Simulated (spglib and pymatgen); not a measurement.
Y₃CuGeS₇: one structure

```
Y3CuGeS7
1.0
    9.89241     0.00000     0.00000
   -4.94620     8.56708     0.00000
    0.00000     0.00000     5.82527
Y Cu Ge S
6 2 2 14
Direct
  0.77634   0.64254   0.25138
  0.13380   0.77634   0.75138
  0.35746   0.13380   0.25138
  0.22366   0.35746   0.75138
  0.86620   0.22366   0.25138
  0.64254   0.86620   0.75138
  0.00000   0.00000   0.69306
  0.00000   0.00000   0.19306
  0.33333   0.66667   0.33262
  0.66667   0.33333   0.83262
  0.57779   0.09794   0.99402
  0.47985   0.57779   0.49402
  0.90206   0.47985   0.99402
  0.42221   0.90206   0.49402
  0.52015   0.42221   0.99402
  0.09794   0.52015   0.49402
  0.15954   0.25918   0.21535
  0.90036   0.15954   0.71535
  0.74082   0.90036   0.21535
  0.84046   0.74082   0.71535
  0.09964   0.84046   0.21535
  0.25918   0.09964   0.71535
  0.66667   0.33333   0.45366
  0.33333   0.66667   0.95366
```

Task: Give the reciprocal lattice vectors (with 2π) and the volume of the Brillouin zone.

Result: rows in 1/Å:
```
0.6352  0.3667  0.0000
0.0000  0.7334  0.0000
0.0000  0.0000  1.0786
```

Zone volume 0.5024 Å⁻³.

Task: How many irreducible k-points remain of a Γ-centred 4×4×4 mesh, with time reversal?

Result: 12 of 64.

Coordinates from mp-556781 of the Materials Project (computed, not measured). Analysis: spglib and pymatgen, 0.01 Å.
